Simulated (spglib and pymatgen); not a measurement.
An unreduced description of a crystal follows.

```yaml
crystal:
  lattice:
    - [-4.78942, 4.82027, 9.80749]
    - [4.78942, 4.82027, 0.00000]
    - [0.00000, 4.82027, 0.00000]
  atoms:
    - { symbol: La, position: [0.31821, 0.27688, 0.96517] }
    - { symbol: La, position: [0.83445, 0.79312, 0.93269] }
    - { symbol: Sn, position: [0.83135, 0.29002, 0.93889] }
    - { symbol: Sn, position: [0.07633, 0.03500, 0.94893] }
    - { symbol: Sn, position: [0.32131, 0.77998, 0.95897] }
    - { symbol: Tl, position: [0.57633, 0.03500, 0.94893] }
    - { symbol: Tl, position: [0.07633, 0.53500, 0.94893] }
    - { symbol: Tl, position: [0.57633, 0.53500, 0.94893] }
```

Problem. What is the symmetry of this crystal? Give space group, standard cell and sites.

Solution. Orthorhombic, point group mmm, Pearson symbol oP8; the primitive cell holds 8 atoms. Sites, in one of the equivalent choices of origin:

Space group Pmmm (No. 47); a = 4.7894 Å, b = 4.8203 Å, c = 9.8075 Å, α = β = γ = 90.00°

```tsv
atom	site	symmetry	x	y	z
La	2q	mm2	0.0000	0.0000	0.2581
Tl	1e	mmm	0.0000	0.5000	0.0000
Tl	1d	mmm	0.5000	0.0000	0.5000
Tl	1b	mmm	0.5000	0.0000	0.0000
Sn	2t	mm2	0.5000	0.5000	0.2550
Sn	1g	mmm	0.0000	0.5000	0.5000
```

Coordinates from mp-1223249 of the Materials Project (computed, not measured). Worked out with spglib and pymatgen to 0.01 Å.
